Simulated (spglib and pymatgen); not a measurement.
**Tb₂Re₃Si₅ in P4/mnc**

```cif
data_Re12Si20Tb8
_chemical_formula_sum 'Tb8 Si20 Re12'
_space_group_name_H-M_alt 'P4/mnc'
_space_group_IT_number 128
_space_group_name_Hall '-P 4 2n'
_cell_length_a 10.95541
_cell_length_b 10.95541
_cell_length_c 5.53008
_cell_angle_alpha 90.000
_cell_angle_beta 90.000
_cell_angle_gamma 90.000
loop_
_atom_site_label
_atom_site_type_symbol
_atom_site_symmetry_multiplicity
_atom_site_Wyckoff_symbol
_atom_site_fract_x
_atom_site_fract_y
_atom_site_fract_z
_atom_site_occupancy
Tb1 Tb 8 h 0.23747 0.07810 0.00000 1
Si1 Si 8 g 0.17187 0.32813 0.25000 1
Si2 Si 4 e 0.00000 0.00000 0.24935 1
Si3 Si 8 h 0.47382 0.18564 0.00000 1
Re1 Re 8 h 0.35215 0.37539 0.00000 1
Re2 Re 4 d 0.00000 0.50000 0.25000 1
```

Q: Describe the stacking of atomic layers parallel to (001) and the surface mesh of an ideal cut.

A: Surface mesh 10.955 Å × 10.955 Å, angle 90.0°, area 120.02 Å². The stacking repeats (up to a lateral shift) every 5.530 Å. Layers (atoms within 0.1 Å grouped), per mesh:

```json
[
 {"layer": "1", "height (Å)": "0.00", "atoms": "Si6 Re2", "gap to next (Å)": "1.38"},
 {"layer": "2", "height (Å)": "1.39", "atoms": "Re4 Si4 Tb4", "gap to next (Å)": "1.38"},
 {"layer": "3", "height (Å)": "2.77", "atoms": "Si6 Re2", "gap to next (Å)": "1.38"},
 {"layer": "4", "height (Å)": "4.15", "atoms": "Re4 Si4 Tb4", "gap to next (Å)": "1.38"}
]
```

Coordinates from mp-1203495 of the Materials Project (computed, not measured). Analysis: spglib and pymatgen, 0.01 Å.
